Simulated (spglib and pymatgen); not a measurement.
Simulated powder pattern, Fe Kα, λ = 1.93735 Å (kinematic, ideal powder, no thermal factors, no anomalous dispersion; the 14 strongest lines at most, above 1 %, up to 2θ = 90°):

```tsv
2θ (°)	I/Imax (%)
16.27	35
28.38	9.7
32.88	14
43.98	50
44.69	100
47.86	62
50.25	41
56.58	19
61.36	14
69.49	11
71.06	13
71.92	12
85.98	38
87.47	17
```

Question: Pick the candidate that matches the pattern.
A) Hf6Al2Pt, P-62m (No. 189), a = b = 7.9034 Å, c = 3.3337 Å, α = β = 90.00°, γ = 120.00°
B) NdAl2Pt3, P6/mmm (No. 191), a = b = 5.5818 Å, c = 3.9563 Å, α = β = 90.00°, γ = 120.00°
C) Hf6Al2Ni, P-62m (No. 189), a = b = 7.7980 Å, c = 3.3078 Å, α = β = 90.00°, γ = 120.00°
D) ZrAlPt, P-62m (No. 189), a = b = 6.8241 Å, c = 3.9537 Å, α = β = 90.00°, γ = 120.00°

Answer: A, Hf6Al2Pt, P-62m (No. 189), a = b = 7.9034 Å, c = 3.3337 Å, α = β = 90.00°, γ = 120.00°

Other candidates: NdAl2Pt3, DFT-relaxed, Materials Project mp-1220172; ZrAlPt, DFT-relaxed, Materials Project mp-1080760; Hf6Al2Ni, DFT-relaxed, Materials Project mp-1206477.

Structure: Materials Project mp-1079155, relaxed with DFT. Worked out with spglib and pymatgen to 0.01 Å.
